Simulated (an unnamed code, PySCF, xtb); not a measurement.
Process, species as SMILES: c1cn[nH]c1 + 3 C (CH4) + 2 N (NH3) → C=C (C2H4) + C=N (CH3N) + CC (C2H6) [ethane] + CN (CH5N) [methanamine] + NN (N2H4)
Structures are relaxed separately at B3LYP-D3(BJ)/def2-TZVP in the unnamed code, one conformer each, not searched for the lowest. Frequencies are from the unnamed code or PySCF.
Geometry of the first species:
```
C
N 1 1.3538
H 2 1.0047 1 127.82
N 2 1.3442 3 119.07 1 180.00
C 4 1.3274 2 104.37 3 -180.00
H 1 1.0766 2 122.01 3 0.00
C 1 1.3768 6 131.82 2 180.00
H 7 1.0758 1 127.18 6 0.00
H 5 1.0780 4 119.70 2 -180.00
```

Quantity: bond separation energy (enthalpy at 298 K, with B3LYP-D3(BJ) rigid-rotor harmonic-oscillator terms), in kcal/mol. Cores are frozen in the correlated levels unless marked. No spin-orbit coupling. Non-relativistic. CBS marks a two-point X^-3 extrapolation of the correlation energy; Hartree-Fock from the larger set. [CCSD(T)-MP2]/basis is that difference in the basis named.

From measured enthalpies of formation at 298 K: 63.9 kcal/mol (c1cn[nH]c1 42.9, CRC Handbook; C (CH4) -17.8, ATcT 1.112; C=C (C2H4) 12.6, ATcT 1.112; C=N (CH3N) 21.2, ATcT 1.112; CC (C2H6) -20.0, ATcT 1.112; CN (CH5N) -5.0, ATcT 1.112; N (NH3) -10.9, ATcT 1.112; NN (N2H4) 22.8, ATcT 1.112). It holds spin-orbit effects, and any other conformers, which the calculations lack, and core correlation, which the frozen-core levels lack. This is an older compilation, not checked against later work.

```json
[
 {"level": "GFN2-xTB", "program": "xtb", "bond separation energy (kcal/mol)": "72.8", "error against measurement": "8.9"},
 {"level": "HF/cc-pVDZ", "program": "unnamed code", "bond separation energy (kcal/mol)": "53.6", "error against measurement": "-10.3"},
 {"level": "HF/aug-cc-pVTZ", "program": "unnamed code", "bond separation energy (kcal/mol)": "53.8", "error against measurement": "-10.1"},
 {"level": "PBE-D4/def2-TZVPD", "program": "unnamed code + dftd4", "bond separation energy (kcal/mol)": "68.9", "error against measurement": "5.0"},
 {"level": "PBE0/6-31G*", "program": "unnamed code", "bond separation energy (kcal/mol)": "66.3", "error against measurement": "2.4"},
 {"level": "PBE0-D3(BJ)/def2-TZVP", "program": "unnamed code + dftd3", "bond separation energy (kcal/mol)": "66.9", "error against measurement": "3.0"},
 {"level": "BHLYP-D3(BJ)/def2-TZVPD", "program": "unnamed code + dftd3", "bond separation energy (kcal/mol)": "60.9", "error against measurement": "-3.0"},
 {"level": "CAM-B3LYP-D3(BJ)/def2-TZVPD", "program": "unnamed code + dftd3", "bond separation energy (kcal/mol)": "63.6", "error against measurement": "-0.3"},
 {"level": "MP2/cc-pwCVTZ", "program": "unnamed code", "bond separation energy (kcal/mol)": "73.8", "error against measurement": "9.9"},
 {"level": "SCS-MP2/STO-3G", "program": "unnamed code", "bond separation energy (kcal/mol)": "61.6", "error against measurement": "-2.3"},
 {"level": "SCS-MP2/6-31G", "program": "unnamed code", "bond separation energy (kcal/mol)": "62.8", "error against measurement": "-1.1"},
 {"level": "SCS-MP2/aug-cc-pVDZ", "program": "unnamed code", "bond separation energy (kcal/mol)": "64.0", "error against measurement": "0.1"},
 {"level": "CCSD(T)/cc-pVTZ", "program": "unnamed code", "bond separation energy (kcal/mol)": "63.3", "error against measurement": "-0.6"},
 {"level": "CCSD(T) with core electrons/cc-pwCVTZ", "program": "unnamed code", "bond separation energy (kcal/mol)": "63.9", "error against measurement": "0.0"},
 {"level": "RI-MP2/CBS(cc-pVTZ,cc-pVQZ)+[CCSD(T)-MP2]/cc-pVTZ", "program": "unnamed code", "bond separation energy (kcal/mol)": "63.9", "error against measurement": "0.0"}
]
```
